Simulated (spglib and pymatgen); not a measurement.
**Rb5Bi4 in Cm**

```cif
data_Bi8Rb10
_chemical_formula_sum 'Rb10 Bi8'
_space_group_name_H-M_alt 'Cm'
_space_group_IT_number 8
_space_group_name_Hall 'C -2y'
_cell_length_a 13.19096
_cell_length_b 5.82554
_cell_length_c 12.05406
_cell_angle_alpha 90.000
_cell_angle_beta 111.917
_cell_angle_gamma 90.000
loop_
_space_group_symop_operation_xyz
  'x, y, z'
  'x, -y, z'
  'x+1/2, y+1/2, z'
  'x+1/2, -y+1/2, z'
loop_
_atom_site_label
_atom_site_type_symbol
_atom_site_symmetry_multiplicity
_atom_site_Wyckoff_symbol
_atom_site_fract_x
_atom_site_fract_y
_atom_site_fract_z
_atom_site_occupancy
Rb1 Rb 2 a 0.09630 0.50000 0.88920 1
Rb2 Rb 2 a 0.39800 0.00000 0.10560 1
Rb3 Rb 2 a 0.24890 0.00000 0.66510 1
Rb4 Rb 2 a 0.24130 0.50000 0.33140 1
Rb5 Rb 2 a 0.49070 0.00000 0.49440 1
Bi1 Bi 2 a 0.45070 0.50000 0.67480 1
Bi2 Bi 2 a 0.04180 0.00000 0.32060 1
Bi3 Bi 2 a 0.39170 0.50000 0.89070 1
Bi4 Bi 2 a 0.10320 0.00000 0.10600 1
```

**Question.** How many optical modes are there at Γ, of which symmetry, and which show in IR and Raman spectra?

**Answer.** Point group m, 9 atoms in the primitive cell, 27 modes. Γ = 18A' + 9A''. Acoustic: 2A' + A''. IR active: 16A' + 8A''. Raman active: 16A' + 8A''. Silent: none. (Labels as in phonopy's character tables, standard setting.)

Coordinates from mp-1219596 of the Materials Project (computed, not measured). By spglib and pymatgen, symprec 0.01 Å.
